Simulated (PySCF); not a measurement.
Gas-phase reaction: Ge3H8 + 2 HF + C2H4 ⇌ GeH2F2 + 2 CH3GeH3

Method: PySCF energies plus ideal-gas RRHO corrections (1 bar). † marks an energy on the PBE0/def2-TZVP geometry and frequencies; other levels use their own. 6-31G* has spherical d functions here. All species are closed-shell singlets. Ge: all electrons, no relativistic terms. GeH2F2: computed as isolated molecules; such fragments, hydroxides, amides, oligomers or adducts are transient or little studied in the gas. The harmonic model lacks anharmonicity and excited electronic states, which grow with temperature; levels with a mode under 35 cm⁻¹ are left out. Internal rotation in Ge3H8, CH3GeH3 is treated as a harmonic vibration of one conformer, which makes the entropy rough.

ΔH° and ΔS° at 298 K: HF/6-31G* -278 kJ, -137 J/K; PBE0/def2-QZVP† -212 kJ, -137 J/K; PBE0/def2-SVP† -245 kJ, -137 J/K; PBE0/def2-TZVP -222 kJ, -137 J/K; r2SCAN/def2-TZVP† -238 kJ, -137 J/K; LDA/def2-TZVP† -233 kJ, -137 J/K.

**Question.** With the heat capacities included, give log10 K (1 bar) at 500, 600, 1000, 1200, 2000 K from HF/6-31G*, PBE0/def2-QZVP†, PBE0/def2-SVP†, PBE0/def2-TZVP, r2SCAN/def2-TZVP†, LDA/def2-TZVP†.

**Answer.** 
```tsv
T (K)	HF/6-31G*	PBE0/def2-QZVP†	PBE0/def2-SVP†	PBE0/def2-TZVP	r2SCAN/def2-TZVP†	LDA/def2-TZVP†
500	21.7	14.9	18.3	15.9	17.6	17.0
600	16.8	11.1	14.0	11.9	13.4	12.9
1000	6.9	3.5	5.2	4.0	4.9	4.6
1200	4.4	1.7	3.1	2.1	2.8	2.6
2000	-0.5	-2.1	-1.2	-1.8	-1.4	-1.5
```
